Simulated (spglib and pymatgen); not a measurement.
# Er2S3 in P2₁/m

Space group P2₁/m (No. 11); a = 10.903 Å, b = 3.891 Å, c = 11.160 Å, α = 90.00°, β = 108.86°, γ = 90.00°

```csv
atom,site,symmetry,x,y,z
Er,2e,m,0.6610,0.2500,0.0837
Er,2e,m,0.5434,0.2500,0.6900
Er,2e,m,0.1822,0.2500,0.5032
Er,2e,m,0.0675,0.7500,0.1683
S,2e,m,0.6104,0.2500,0.4624
S,2e,m,0.3087,0.2500,0.7506
S,2e,m,0.0228,0.7500,0.3867
S,2e,m,0.4187,0.2500,0.0982
S,2e,m,0.2455,0.2500,0.2770
S,2e,m,0.8978,0.2500,0.0633
```

Question: How many optical modes are there at Γ, of which symmetry, and which show in IR and Raman spectra?

Answer: Point group 2/m, 20 atoms in the primitive cell, 60 modes. Γ = 20Ag + 10Bg + 10Au + 20Bu. Acoustic: Au + 2Bu. IR active: 9Au + 18Bu. Raman active: 20Ag + 10Bg. Silent: none. (Labels as in phonopy's character tables, standard setting.)

Question: State what symmetry allows for the dielectric, piezoelectric and elastic tensors.

Answer: 
| Quantity | Value |
|---|---|
| Point group | 2/m |
| Centre of inversion | yes |
| Chiral (Sohncke) group | no |
| Spontaneous polarisation | forbidden |
| Dielectric tensor | 4 independent; non-zero ε11, ε22, ε33, ε13 |
| Piezoelectric tensor | all zero |
| Elastic tensor | 13 independent; non-zero C11, C12, C13, C15, C22, C23, C25, C33, C35, C44, C46, C55, C66 |

(Cartesian frame: b along y, a along x; Voigt indices.)

Coordinates from mp-9092 of the Materials Project (computed, not measured). By spglib and pymatgen, symprec 0.01 Å.
